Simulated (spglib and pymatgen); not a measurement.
**Mg₅Sc: one structure**

Space group Amm2 (No. 38); a = 5.1617 Å, b = 3.2838 Å, c = 16.2533 Å, α = β = γ = 90.00°

```json
[
 {"atom": "Mg", "site": "2a", "symmetry": "mm2", "x": "0.0000", "y": "0.0000", "z": "0.0055"},
 {"atom": "Mg", "site": "2a", "symmetry": "mm2", "x": "0.0000", "y": "0.0000", "z": "0.6712"},
 {"atom": "Mg", "site": "2a", "symmetry": "mm2", "x": "0.0000", "y": "0.0000", "z": "0.3349"},
 {"atom": "Mg", "site": "2b", "symmetry": "mm2", "x": "0.5000", "y": "0.5000", "z": "0.0526"},
 {"atom": "Mg", "site": "2b", "symmetry": "mm2", "x": "0.5000", "y": "0.5000", "z": "0.3864"},
 {"atom": "Sc", "site": "2b", "symmetry": "mm2", "x": "0.5000", "y": "0.5000", "z": "0.7160"}
]
```

Question: Compute the powder pattern for neutron radiation (λ = 1.5401 Å).

Answer: Simulated powder pattern, neutron, λ = 1.5401 Å (kinematic, ideal powder, no thermal factors, coherent scattering alone; the 30 strongest lines at most, above 1 %, up to 2θ = 90°):

```json
[
 {"2θ (°)": "10.87", "I/Imax (%)": "10", "hkl": "(002)"},
 {"2θ (°)": "17.16", "I/Imax (%)": "4.0", "hkl": "(100)"},
 {"2θ (°)": "20.36", "I/Imax (%)": "5.3", "hkl": "(102)"},
 {"2θ (°)": "27.68", "I/Imax (%)": "3.3", "hkl": "(011)"},
 {"2θ (°)": "27.91", "I/Imax (%)": "3.3", "hkl": "(104)"},
 {"2θ (°)": "31.83", "I/Imax (%)": "16", "hkl": "(013)"},
 {"2θ (°)": "32.75", "I/Imax (%)": "4.5", "hkl": "(111)"},
 {"2θ (°)": "33.03", "I/Imax (%)": "15", "hkl": "(006)"},
 {"2θ (°)": "34.72", "I/Imax (%)": "33", "hkl": "(200)"},
 {"2θ (°)": "36.38", "I/Imax (%)": "100", "hkl": "(113)"},
 {"2θ (°)": "37.45", "I/Imax (%)": "35", "hkl": "(106)"},
 {"2θ (°)": "42.84", "I/Imax (%)": "3.1", "hkl": "(115)"},
 {"2θ (°)": "44.97", "I/Imax (%)": "2.7", "hkl": "(211)"},
 {"2θ (°)": "47.81", "I/Imax (%)": "16", "hkl": "(213)"},
 {"2θ (°)": "48.67", "I/Imax (%)": "15", "hkl": "(206)"},
 {"2θ (°)": "55.94", "I/Imax (%)": "15", "hkl": "(020)"},
 {"2θ (°)": "58.24", "I/Imax (%)": "26", "hkl": "(019)"},
 {"2θ (°)": "61.19", "I/Imax (%)": "4.3", "hkl": "(119)"},
 {"2θ (°)": "63.32", "I/Imax (%)": "39", "hkl": "(313)"},
 {"2θ (°)": "64.04", "I/Imax (%)": "14", "hkl": "(306)"},
 {"2θ (°)": "66.52", "I/Imax (%)": "9.3", "hkl": "(026)"},
 {"2θ (°)": "67.54", "I/Imax (%)": "22", "hkl": "(220)"},
 {"2θ (°)": "69.27", "I/Imax (%)": "26", "hkl": "(126)"},
 {"2θ (°)": "69.61", "I/Imax (%)": "39", "hkl": "(219)"},
 {"2θ (°)": "72.00", "I/Imax (%)": "19", "hkl": "(1 0 12)"},
 {"2θ (°)": "73.27", "I/Imax (%)": "9.9", "hkl": "(400)"},
 {"2θ (°)": "77.27", "I/Imax (%)": "15", "hkl": "(226)"},
 {"2θ (°)": "82.10", "I/Imax (%)": "7.3", "hkl": "(413)"},
 {"2θ (°)": "82.75", "I/Imax (%)": "7.2", "hkl": "(406)"},
 {"2θ (°)": "82.77", "I/Imax (%)": "2.9", "hkl": "(319)"}
]
```

The structure is the DFT-relaxed one (GGA, GGA+U or r2SCAN) of Materials Project entry mp-1185829. By spglib and pymatgen, symprec 0.01 Å.
